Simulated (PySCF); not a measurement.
Gas-phase reaction: Al2F6 + Al(OH)3 = 3 AlF2OH

Energies from PySCF, thermal terms from the rigid-rotor harmonic-oscillator model, ideal gas at 1 bar. S°(298 K) at PBE0/def2-TZVP differs from the NASA 1993 table for Al2F6 (+7 J/mol/K); whether the harmonic model or the table's entry is off was not settled. † marks an energy on the PBE0/def2-TZVP geometry and frequencies. MP2 freezes the core. All species are closed-shell singlets. B3LYP is the form with VWN-RPA correlation. Al(OH)3, AlF2OH: computed as isolated molecules; such fragments, hydroxides, amides, oligomers or adducts are transient or little studied in the gas. MP2 isn't extrapolated to the basis-set limit; its ΔH°(298 K) is 236.5 kJ in def2-SVP and 190.1 kJ in def2-TZVPP. The harmonic model lacks anharmonicity and excited electronic states, which grow with temperature; levels with a mode under 35 cm⁻¹ are left out. Soft modes under 120 cm⁻¹ make the harmonic entropy rough for Al2F6.

ΔH° and ΔS° at 298 K: B3LYP/def2-TZVP† 172 kJ, 199 J/K; BLYP/def2-TZVP† 153 kJ, 199 J/K; MP2/def2-SVP† 237 kJ, 199 J/K; MP2/def2-TZVPP† 190 kJ, 199 J/K; r2SCAN/def2-TZVP† 200 kJ, 199 J/K.

Question: With the heat capacities included, give log10 K (1 bar) at 1000, 1200, 1800, 2000, 2500 K from B3LYP/def2-TZVP†, BLYP/def2-TZVP†, MP2/def2-SVP†, MP2/def2-TZVPP†, r2SCAN/def2-TZVP†.

Answer: 
| T (K) | B3LYP/def2-TZVP† | BLYP/def2-TZVP† | MP2/def2-SVP† | MP2/def2-TZVPP† | r2SCAN/def2-TZVP† |
|---|---|---|---|---|---|
| 1000 | 1.0 | 2.0 | -2.3 | 0.1 | -0.4 |
| 1200 | 2.4 | 3.2 | -0.4 | 1.6 | 1.2 |
| 1800 | 4.6 | 5.2 | 2.8 | 4.1 | 3.8 |
| 2000 | 5.1 | 5.6 | 3.4 | 4.6 | 4.3 |
| 2500 | 5.8 | 6.2 | 4.5 | 5.4 | 5.2 |
